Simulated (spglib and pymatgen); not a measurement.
LaInPt₄: one structure

Space group F-43m (No. 216); a = b = c = 7.702 Å, α = β = γ = 90.00°

| atom | site | symmetry | x | y | z |
|---|---|---|---|---|---|
| La | 4a | -43m | 0.0000 | 0.0000 | 0.0000 |
| In | 4d | -43m | 0.7500 | 0.7500 | 0.7500 |
| Pt | 16e | .3m | 0.3757 | 0.3757 | 0.3757 |

**Question.** List the spots of the zero-order Laue zone for the beam along [110].

**Answer.** one of each Friedel pair, out to 0.64 1/Å (kinematic intensities, thin crystal, no double diffraction; above 0.5 % of the strongest):

```
hkl      g (1/Å)  d (Å)  I (%)
-------  -------  -----  -----
1 -1 1     0.225  4.447    3.9
1 -1 -1    0.225  4.447    3.9
002        0.260  3.851    1.4
2 -2 0     0.367  2.723     27
1 -1 3     0.431  2.322     70
1 -1 -3    0.431  2.322     70
2 -2 2     0.450  2.224    100
2 -2 -2    0.450  2.224    100
004        0.519  1.926     26
3 -3 1     0.566  1.767    2.9
3 -3 -1    0.566  1.767    2.9
2 -2 4     0.636  1.572   10.0
2 -2 -4    0.636  1.572   10.0
```

The structure is the DFT-relaxed one (GGA, GGA+U or r2SCAN) of Materials Project entry mp-1077796. Worked out with spglib and pymatgen to 0.01 Å.
